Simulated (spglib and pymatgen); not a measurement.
# BaNiSn3: a form to analyse

Space group I4mm (No. 107); a = 4.838 Å, b = 4.838 Å, c = 11.011 Å, α = 90.00°, β = 90.00°, γ = 90.00°

| atom | site | symmetry | x | y | z |
|---|---|---|---|---|---|
| Ba | 2a | 4mm | 0.0000 | 0.0000 | 0.0010 |
| Ni | 2a | 4mm | 0.0000 | 0.0000 | 0.6598 |
| Sn | 4b | 2mm. | 0.0000 | 0.5000 | 0.2501 |
| Sn | 2a | 4mm | 0.0000 | 0.0000 | 0.4273 |

Which lines does a powder of this crystal give with Mo Kα radiation (λ = 0.71073 Å)?

Simulated powder pattern, Mo Kα, λ = 0.71073 Å (kinematic, ideal powder, no thermal factors, no anomalous dispersion; the 30 strongest lines at most, above 1 %, up to 2θ = 45°):

```json
[
 {"2θ (°)": "13.96", "d (Å)": "2.924", "I/Imax (%)": "25", "hkl": "(103)"},
 {"2θ (°)": "14.05", "d (Å)": "2.906", "I/Imax (%)": "100", "hkl": "(112)"},
 {"2θ (°)": "14.83", "d (Å)": "2.753", "I/Imax (%)": "14", "hkl": "(004)"},
 {"2θ (°)": "16.90", "d (Å)": "2.419", "I/Imax (%)": "55", "hkl": "(200)"},
 {"2θ (°)": "19.08", "d (Å)": "2.145", "I/Imax (%)": "15", "hkl": "(114)"},
 {"2θ (°)": "20.42", "d (Å)": "2.004", "I/Imax (%)": "13", "hkl": "(105)"},
 {"2θ (°)": "21.98", "d (Å)": "1.864", "I/Imax (%)": "15", "hkl": "(213)"},
 {"2θ (°)": "22.56", "d (Å)": "1.817", "I/Imax (%)": "19", "hkl": "(204)"},
 {"2θ (°)": "23.98", "d (Å)": "1.710", "I/Imax (%)": "21", "hkl": "(220)"},
 {"2θ (°)": "25.39", "d (Å)": "1.617", "I/Imax (%)": "12", "hkl": "(116)"},
 {"2θ (°)": "26.62", "d (Å)": "1.543", "I/Imax (%)": "12", "hkl": "(215)"},
 {"2θ (°)": "27.48", "d (Å)": "1.496", "I/Imax (%)": "3.9", "hkl": "(107)"},
 {"2θ (°)": "27.85", "d (Å)": "1.476", "I/Imax (%)": "3.6", "hkl": "(303)"},
 {"2θ (°)": "27.90", "d (Å)": "1.474", "I/Imax (%)": "30", "hkl": "(312)"},
 {"2θ (°)": "28.32", "d (Å)": "1.453", "I/Imax (%)": "9.4", "hkl": "(224)"},
 {"2θ (°)": "30.82", "d (Å)": "1.337", "I/Imax (%)": "7.0", "hkl": "(314)"},
 {"2θ (°)": "31.70", "d (Å)": "1.301", "I/Imax (%)": "3.4", "hkl": "(305)"},
 {"2θ (°)": "32.32", "d (Å)": "1.277", "I/Imax (%)": "3.4", "hkl": "(118)"},
 {"2θ (°)": "32.44", "d (Å)": "1.272", "I/Imax (%)": "4.7", "hkl": "(217)"},
 {"2θ (°)": "32.76", "d (Å)": "1.260", "I/Imax (%)": "4.3", "hkl": "(323)"},
 {"2θ (°)": "34.17", "d (Å)": "1.209", "I/Imax (%)": "6.8", "hkl": "(400)"},
 {"2θ (°)": "34.56", "d (Å)": "1.196", "I/Imax (%)": "3.5", "hkl": "(208)"},
 {"2θ (°)": "35.20", "d (Å)": "1.175", "I/Imax (%)": "8.6", "hkl": "(316)"},
 {"2θ (°)": "36.13", "d (Å)": "1.146", "I/Imax (%)": "4.5", "hkl": "(325)"},
 {"2θ (°)": "37.11", "d (Å)": "1.117", "I/Imax (%)": "6.0", "hkl": "(332)"},
 {"2θ (°)": "37.44", "d (Å)": "1.107", "I/Imax (%)": "3.8", "hkl": "(404)"},
 {"2θ (°)": "38.35", "d (Å)": "1.082", "I/Imax (%)": "9.2", "hkl": "(420)"},
 {"2θ (°)": "38.98", "d (Å)": "1.065", "I/Imax (%)": "4.5", "hkl": "(219)"},
 {"2θ (°)": "41.34", "d (Å)": "1.007", "I/Imax (%)": "5.5", "hkl": "(424)"},
 {"2θ (°)": "44.67", "d (Å)": "0.935", "I/Imax (%)": "6.4", "hkl": "(512)"}
]
```

Structure: Materials Project mp-11879, relaxed with DFT. By spglib and pymatgen, symprec 0.01 Å.
